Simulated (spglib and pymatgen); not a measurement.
Simulated powder pattern, Cu Kα1, λ = 1.54056 Å (kinematic, ideal powder, no thermal factors, no anomalous dispersion; the 14 strongest lines at most, above 1 %, up to 2θ = 90°):

```json
[
 {"2θ (°)": "21.34", "I/Imax (%)": "8.0"},
 {"2θ (°)": "24.27", "I/Imax (%)": "24"},
 {"2θ (°)": "30.95", "I/Imax (%)": "6.6"},
 {"2θ (°)": "37.91", "I/Imax (%)": "100"},
 {"2θ (°)": "39.24", "I/Imax (%)": "7.0"},
 {"2θ (°)": "43.47", "I/Imax (%)": "17"},
 {"2θ (°)": "44.34", "I/Imax (%)": "32"},
 {"2θ (°)": "51.19", "I/Imax (%)": "6.7"},
 {"2θ (°)": "60.68", "I/Imax (%)": "4.1"},
 {"2θ (°)": "63.84", "I/Imax (%)": "22"},
 {"2θ (°)": "64.51", "I/Imax (%)": "11"},
 {"2θ (°)": "76.09", "I/Imax (%)": "14"},
 {"2θ (°)": "77.33", "I/Imax (%)": "26"},
 {"2θ (°)": "81.02", "I/Imax (%)": "12"}
]
```

Problem. Pick the candidate that matches the pattern.
A) MgAu3, Pm-3m (No. 221), a = b = c = 4.1065 Å, α = β = γ = 90.00°
B) MgAu3, I4/mmm (No. 139), a = b = 4.0821 Å, c = 8.3202 Å, α = β = γ = 90.00°
C) MgAu3, P6₃/mmc (No. 194), a = b = 5.7888 Å, c = 4.7757 Å, α = β = 90.00°, γ = 120.00°
D) MgAu3, Cmcm (No. 63), a = 5.7582 Å, b = 20.1546 Å, c = 9.5199 Å, α = β = γ = 90.00°

Solution. B, MgAu3, I4/mmm (No. 139), a = b = 4.0821 Å, c = 8.3202 Å, α = β = γ = 90.00°

Other candidates: MgAu3, DFT-relaxed, Materials Project mp-1185846; MgAu3, DFT-relaxed, Materials Project mp-864935; MgAu3, DFT-relaxed, Materials Project mp-30408.

Coordinates from mp-1185848 of the Materials Project (computed, not measured). Analysis: spglib and pymatgen, 0.01 Å.
